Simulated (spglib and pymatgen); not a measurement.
This cell was written in a non-standard basis with a shifted origin.

```cif
data_Gd6O14Sb2
_chemical_formula_sum 'Gd6 O14 Sb2'
_space_group_name_H-M_alt 'P 1'
_space_group_IT_number 1
_cell_length_a 7.55538
_cell_length_b 9.97463
_cell_length_c 10.65004
_cell_angle_alpha 105.794
_cell_angle_beta 135.188
_cell_angle_gamma 40.759
loop_
_space_group_symop_operation_xyz
  'x, y, z'
loop_
_atom_site_label
_atom_site_type_symbol
_atom_site_fract_x
_atom_site_fract_y
_atom_site_fract_z
_atom_site_occupancy
Gd1 Gd 0.91673 0.04335 0.26450 1
Gd2 Gd 0.13425 0.57539 0.76406 1
Gd3 Gd 0.63425 0.57539 0.76406 1
Gd4 Gd 0.44789 0.04335 0.79566 1
Gd5 Gd 0.82061 0.10743 0.73246 1
Gd6 Gd 0.35177 0.10743 0.26362 1
O1 O 0.07895 0.44559 0.32896 1
O2 O 0.54030 0.82229 0.94659 1
O3 O 0.29342 0.30261 0.90045 1
O4 O 0.48750 0.82229 0.33463 1
O5 O 0.16904 0.32849 0.58153 1
O6 O 0.18955 0.70519 0.19916 1
O7 O 0.34016 0.32849 0.19349 1
O8 O 0.78100 0.32849 0.19349 1
O9 O 0.92834 0.82229 0.33463 1
O10 O 0.77215 0.31679 0.89336 1
O11 O 0.72820 0.32849 0.58153 1
O12 O 0.49635 0.83399 0.63476 1
O13 O 0.97508 0.84817 0.62767 1
O14 O 0.09946 0.82229 0.94659 1
Sb1 Sb 0.13425 0.57539 0.26406 1
Sb2 Sb 0.63425 0.57539 0.26406 1
```

### Question
What is the symmetry of this crystal? Give space group, standard cell and sites.

### Answer
Orthorhombic, point group mmm, Pearson symbol oS44; the primitive cell holds 22 atoms. Sites, in one of the equivalent choices of origin:

Space group Cmcm (No. 63); a = 7.5060 Å, b = 10.6441 Å, c = 7.5554 Å, α = 90.00°, β = 90.00°, γ = 90.00°

```tsv
atom	site	symmetry	x	y	z
Gd	4b	2/m..	0.0000	0.5000	0.0000
Gd	8g	..m	0.2656	0.2660	0.2500
Sb	4a	2/m..	0.0000	0.0000	0.0000
O	16h	1	0.1940	0.1235	0.0296
O	4c	m2m	0.0000	0.0649	0.7500
O	4c	m2m	0.0000	0.3707	0.2500
O	4c	m2m	0.0000	0.6364	0.2500
```

The structure is the DFT-relaxed one (GGA, GGA+U or r2SCAN) of Materials Project entry mp-1191117. Analysis: spglib and pymatgen, 0.01 Å.
